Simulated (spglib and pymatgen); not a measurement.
Space group C2 (No. 5); a = 6.7137 Å, b = 8.4779 Å, c = 4.5964 Å, α = γ = 90.00°, β = 103.13°

| atom | site | symmetry | x | y | z |
|---|---|---|---|---|---|
| Li | 2a | 2 | 0.0000 | 0.7493 | 0.0000 |
| Mo | 2a | 2 | 0.0000 | 0.1233 | 0.0000 |
| P | 4c | 1 | 0.2057 | 0.4600 | 0.4118 |
| O | 4c | 1 | 0.1350 | 0.9412 | 0.2900 |
| O | 4c | 1 | 0.2455 | 0.5971 | 0.2109 |
| O | 4c | 1 | 0.1745 | 0.3020 | 0.2544 |
| O | 2b | 2 | 0.5000 | 0.0218 | 0.5000 |

Problem. What layers does a cut along (110) meet, and what is the surface unit cell?

Solution. Surface mesh 4.596 Å × 5.407 Å, angle 98.1°, area 24.60 Å². The stacking repeats (up to a lateral shift) every 5.177 Å. Layers (atoms within 0.1 Å grouped), per mesh:

```
layer  height (Å)  atoms  gap to next (Å)
-----  ----------  -----  ---------------
1            0.00      O             0.25
2            0.25   Mo O             0.67
3            0.92      P             0.50
4            1.43      O             0.65
5            2.07      O             0.23
6            2.31      O             0.74
7            3.05      P             0.43
8            3.49     Li             0.29
9            3.78      O             0.19
10           3.97      O             1.21
```

Coordinates from mp-26293 of the Materials Project (computed, not measured). By spglib and pymatgen, symprec 0.01 Å.
